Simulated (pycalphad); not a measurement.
All values are pycalphad results on the COST 507 light-alloy database (1999) (1 atm), not direct measurements. The data set is of 1999 and partly superseded. Amounts are mole fractions of atoms.

Q: Give the equilibrium state of Sn-15.15Al (wt.%) at 800 K.

A: liquid, fraction 0.837, with 10.1 Al wt.%; fcc, fraction 0.163, with 99.32 Al wt.%.

Q: Give the equilibrium state of Sn-15.15Al (wt.%) at 425 K.

A: 
```
T = 425.00 K, P = 101325 Pa, N = 1 mol of atoms
G = -18110 J/mol, H = 3453 J/mol, S = 50.73 J/(mol K)  (SER reference)
chemical potentials (J/mol): Sn -22422, Al -12621
phase             fraction      x(Sn)      x(Al)
BCT_A5              0.5619     0.9966     0.0034
FCC_A1              0.4381   4.31e-06     1.0000
```

FCC_A1 is fcc; BCT_A5 is bct (Sn).
